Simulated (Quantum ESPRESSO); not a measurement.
Quantum ESPRESSO 7.5, DFT, PBE, plane waves, PseudoDojo 0.5 standard norm-conserving PBE (local tails restored to the Coulomb form): diamond-structure Si, atoms displaced (Si64), 64 atoms. Basis and mesh were picked for this test and aren't claimed converged.

```
Item                                                       Value
----------------------------  ----------------------------------
cell                          10.86, 10.86, 10.86 Å; 90, 90, 90°
distance to the nearest atom                      2.25 to 2.37 Å
task                                                         scf
k mesh                                                     gamma
ecutwfc                                                    36 Ry
ecutrho                                                   144 Ry
occupations                                                fixed
conv_thr                                              6.4e-08 Ry
tprnfor                                                     true
tstress                                                    false
k-point pools (-nk)                                            1
diagonalization                                  david (default)
mixing_mode                                      plain (default)
mixing_beta                                        0.7 (default)
mixing_ndim                                          8 (default)
k-points computed                                              1
bands                                                        128
electrons                                                    256
G-vectors of the density                                  125996
FFT grid                                                80×80×80
```

Hardware: AMD EPYC (Zen 5), 96 cores on 1 socket, no SMT, 12 L3 cache groups; 94 cores' worth of CPU time may be used.

Each time is the median wall time of two to five repeats, run one at a time on the otherwise empty machine; start-up is included. Unless noted, each process is bound to its own block of adjacent cores. The build: conda-forge: Open MPI 5.0, OpenMP, OpenBLAS 0.3.34 (pthreads), FFTW, ScaLAPACK, ELPA; another build can shift the numbers. Scratch files lie in a memory file system. This build's BLAS runs threads of its own beside OpenMP's, on the same cores; «BLAS threads» counts them.

The candidates, on 32 cores each, agree within 1.0 meV/atom in energy, 10 meV/Å in forces (largest component):
A. 32 ranks
B. 4 ranks × 8 threads, 1 BLAS thread
C. 8 ranks × 4 threads, 4 BLAS threads
D. 4 ranks × 8 threads, 8 BLAS threads
E. 2 ranks × 16 threads, 16 BLAS threads

Q: Which choice gives the shortest wall time?

A: A (32 ranks), 3.3 s. At the other end E takes 4.2× as long.

```tsv
candidate	wall time	repeats	SCF iterations
A	3.3 s	2 runs within 1 %	12
B	7.5 s	2 runs within 1 %	12
C	9.1 s	2 runs within 7 %	12
D	10 s	2 runs within 2 %	12
E	14 s	2 runs within 2 %	12
```

From the slowest to the fastest: The largest move is in FFTs of H·ψ (vloc_psi): 6.2 s to 0.50 s.
